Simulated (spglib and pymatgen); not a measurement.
Space group Cmmm (No. 65); a = 7.9270 Å, b = 14.4051 Å, c = 3.3777 Å, α = β = γ = 90.00°

```tsv
atom	site	symmetry	x	y	z
Er	2b	mmm	0.0000	0.5000	0.0000
Er	8q	..m	0.2057	0.1297	0.5000
Re	4i	m2m	0.0000	0.2848	0.0000
C	4j	m2m	0.5000	0.1248	0.5000
C	2a	mmm	0.0000	0.0000	0.0000
C	4g	2mm	0.1703	0.0000	0.0000
C	4e	..2/m	0.2500	0.2500	0.0000
```

Question: List all atoms of the conventional cell.

Answer: 28 atoms, in fractional coordinates:

| atom | x | y | z |
|---|---|---|---|
| Er | 0.0000 | 0.5000 | 0.0000 |
| Er | 0.5000 | 0.0000 | 0.0000 |
| Er | 0.2057 | 0.1297 | 0.5000 |
| Er | 0.2057 | 0.8703 | 0.5000 |
| Er | 0.2943 | 0.3703 | 0.5000 |
| Er | 0.2943 | 0.6297 | 0.5000 |
| Er | 0.7057 | 0.3703 | 0.5000 |
| Er | 0.7057 | 0.6297 | 0.5000 |
| Er | 0.7943 | 0.1297 | 0.5000 |
| Er | 0.7943 | 0.8703 | 0.5000 |
| Re | 0.0000 | 0.2848 | 0.0000 |
| Re | 0.0000 | 0.7152 | 0.0000 |
| Re | 0.5000 | 0.2152 | 0.0000 |
| Re | 0.5000 | 0.7848 | 0.0000 |
| C | 0.0000 | 0.3752 | 0.5000 |
| C | 0.0000 | 0.6248 | 0.5000 |
| C | 0.5000 | 0.1248 | 0.5000 |
| C | 0.5000 | 0.8752 | 0.5000 |
| C | 0.0000 | 0.0000 | 0.0000 |
| C | 0.5000 | 0.5000 | 0.0000 |
| C | 0.1703 | 0.0000 | 0.0000 |
| C | 0.3297 | 0.5000 | 0.0000 |
| C | 0.6703 | 0.5000 | 0.0000 |
| C | 0.8297 | 0.0000 | 0.0000 |
| C | 0.2500 | 0.2500 | 0.0000 |
| C | 0.2500 | 0.7500 | 0.0000 |
| C | 0.7500 | 0.2500 | 0.0000 |
| C | 0.7500 | 0.7500 | 0.0000 |

Coordinates from mp-1213155 of the Materials Project (computed, not measured). Worked out with spglib and pymatgen to 0.01 Å.
